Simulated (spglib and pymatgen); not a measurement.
## YbRh: one structure

This cell was written in a non-standard basis with a shifted origin.

```
CELL_PARAMETERS angstrom
     -1.35081     0.42357    -3.00388
      5.25298    -2.11342     1.01083
     -0.29114    -2.59163    -3.90556
ATOMIC_POSITIONS crystal
  Rh 0.59929 0.51029 0.25631
  Yb 0.59929 0.01029 0.25631
```

Q: Reduce this cell to its standard setting and name the space group.

A: Cubic, point group m-3m, Pearson symbol cP2, CsCl type structure; the primitive cell holds 2 atoms. Sites, in one of the equivalent choices of origin:

Space group Pm-3m (No. 221); a = 3.321 Å, b = 3.321 Å, c = 3.321 Å, α = 90.00°, β = 90.00°, γ = 90.00°

```tsv
atom	site	symmetry	x	y	z
Yb	1b	m-3m	0.5000	0.5000	0.5000
Rh	1a	m-3m	0.0000	0.0000	0.0000
```

Structure: Materials Project mp-567089, relaxed with DFT. Analysis: spglib and pymatgen, 0.01 Å.
